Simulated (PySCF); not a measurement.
Job for PySCF: R-BP86/6-31G* on C4H10O (SMILES COC(C)C).

```python
from pyscf import gto, scf, dft, mp
from pyscf.data.elements import chemcore

mol = gto.M(
    atom='''
    C    -2.00275461   -0.44331595    0.22208922
    O    -0.88909549    0.01979930    0.95143744
    C     0.24921024    0.35379796    0.15946005
    C     1.17066363    1.16486428    1.05246446
    C     0.93880082   -0.88678273   -0.39940327
    H    -2.83102889   -0.53016457    0.92416577
    H    -1.82798061   -1.42470332   -0.23329539
    H    -2.28217033    0.26311305   -0.57091984
    H    -0.08688040    0.98288476   -0.67886080
    H     0.65344578    2.04501513    1.43462712
    H     2.05412908    1.48927566    0.50032982
    H     1.49582765    0.56175043    1.90239764
    H     0.28112374   -1.45634058   -1.05675274
    H     1.25771216   -1.53715408    0.41766060
    H     1.81899722   -0.60203933   -0.97890096
    ''',
    basis='6-31g*',
    cart=True,
    charge=0, spin=0, verbose=3, max_memory=1800)
mf = dft.RKS(mol, xc='b88,p86')
mf.conv_tol = 1e-8
mf.max_cycle = 100
mf.kernel()
if not mf.converged:
    mf = mf.newton().run(mf.mo_coeff, mf.mo_occ)
```

It printed:

```
converged SCF energy = -233.646102074473
```

The calculation finished and met its thresholds.

Cost: about 8 core-seconds (a rough figure).
